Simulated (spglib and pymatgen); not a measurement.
# Ho4MgRu in F-43m

Space group F-43m (No. 216); a = 13.601 Å, b = 13.601 Å, c = 13.601 Å, α = 90.00°, β = 90.00°, γ = 90.00°

| atom | site | symmetry | x | y | z |
|---|---|---|---|---|---|
| Ho | 16e | .3m | 0.3434 | 0.3434 | 0.3434 |
| Ho | 24f | 2.mm | 0.0000 | 0.0000 | 0.1869 |
| Ho | 24g | 2.mm | 0.2500 | 0.2500 | 0.5617 |
| Mg | 16e | .3m | 0.5790 | 0.5790 | 0.5790 |
| Ru | 16e | .3m | 0.1388 | 0.1388 | 0.1388 |

How many optical modes are there at Γ, of which symmetry, and which show in IR and Raman spectra?

Point group -43m, 24 atoms in the primitive cell, 72 modes. Γ = 5A1 + 5E + 7T1 + 12T2. Acoustic: T2. IR active: 11T2. Raman active: 5A1 + 5E + 11T2. Silent: 7T1. (Labels as in phonopy's character tables, standard setting.)

State what symmetry allows for the dielectric, piezoelectric and elastic tensors.


```
Item                                                                                    Value
------------------------  -------------------------------------------------------------------
Point group                                                                              -43m
Centre of inversion                                                                        no
Chiral (Sohncke) group                                                                     no
Spontaneous polarisation                                                            forbidden
Dielectric tensor                                       1 independent; non-zero ε11, ε22, ε33
Piezoelectric tensor                                    1 independent; non-zero d14, d25, d36
Elastic tensor            3 independent; non-zero C11, C12, C13, C22, C23, C33, C44, C55, C66
```

(Cartesian frame: a along x, b in the xy plane; Voigt indices.)

The structure is the DFT-relaxed one (GGA, GGA+U or r2SCAN) of Materials Project entry mp-1212321. Worked out with spglib and pymatgen to 0.01 Å.
